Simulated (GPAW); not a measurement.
Band structure of TePd (P1, 4 atoms in the cell).

```
TePd
1.0
    4.18201     0.00000     0.00000
   -2.09101     3.62173     0.00000
    0.00000     0.00000     5.73800
Te Pd
2 2
Cartesian
 -0.03337   2.43263   1.38674
  2.13283   1.19412   4.31121
  0.00455  -0.00892   0.03700
 -0.01299   0.00389   2.87205
```

Method: PBEsol, GPAW PAW datasets PBEsol (made by gpaw-setup) (plane waves; GPAW 25.7.0).

Settings: mode = pw; ecut = 600 eV; xc = PBEsol; kpts = 5 5 3; mesh shift (steps) = 0 0 0; occupations.name = fermi-dirac; occupations.width = 0.05 eV; nbands = -8; symmetry.symmorphic = false; symmetry.tolerance = 0.0005; maxiter = 100; bandpath_npoints = 40.

The starting cell comes from a database of computed structures (which also holds hypothetical and non-ambient phases and stackings), without a prior relaxation at this level. Its atoms were displaced at random from the sites of space group no. 194. Spin-orbit coupling is off. Spin polarisation is off.

Levels in eV from the Fermi level, bands 19 to 26:
| point | 19 | 20 | 21 | 22 | 23 | 24 | 25 | 26 |
|---|---|---|---|---|---|---|---|---|
| Γ | -1.29 | -1.06 | -0.40 | 0.31 | 1.52 | 1.71 | 2.25 | 3.00 |
| M | -2.35 | -2.20 | -2.16 | -1.65 | 0.65 | 2.07 | 3.77 | 3.82 |
| K | -2.25 | -2.19 | -1.28 | -1.11 | -0.60 | -0.58 | 2.81 | 5.78 |
| A | -2.01 | -1.86 | 0.66 | 0.67 | 0.74 | 0.75 | 4.22 | 4.32 |
| L | -2.68 | -2.51 | -0.60 | -0.41 | 0.30 | 0.36 | 3.09 | 3.12 |
| H | -2.36 | -2.33 | -2.02 | -1.95 | 1.85 | 1.89 | 5.08 | 5.13 |

Bands cross the Fermi level along this path, so the cell is metallic at this level.
